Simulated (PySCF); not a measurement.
Gas-phase reaction: 2 InH + InI₃ = 3 InI + 2 H

Energies from PySCF, thermal terms from the rigid-rotor harmonic-oscillator model, ideal gas at 1 bar. † marks an energy on the PBE0/def2-TZVP geometry and frequencies; other levels use their own. MP2 and CCSD(T) freeze the core. Open shells (unrestricted): H (multiplicity 2); the rest are closed-shell singlets. I, In: scalar-relativistic def2 core potential, no spin-orbit coupling. InH: computed as isolated molecules; such fragments, hydroxides, amides, oligomers or adducts are transient or little studied in the gas. MP2 isn't extrapolated to the basis-set limit. CCSD(T) isn't extrapolated to the basis-set limit.

```
level                ΔH°(298 K), kJ
-------------------  --------------
CCSD(T)/def2-TZVPP†             [?]
M06-2X/def2-TZVP†               [?]
MP2/def2-SVP†                   174
MP2/def2-TZVPP†                 164
PBE0/def2-TZVP                  [?]
ωB97M-V/def2-TZVP†              211
```

Problem. Some entries are withheld; supply them.

Solution. 
- CCSD(T)/def2-TZVPP†, ΔH°(298 K), kJ: 208
- M06-2X/def2-TZVP†, ΔH°(298 K), kJ: 184
- PBE0/def2-TZVP, ΔH°(298 K), kJ: 176
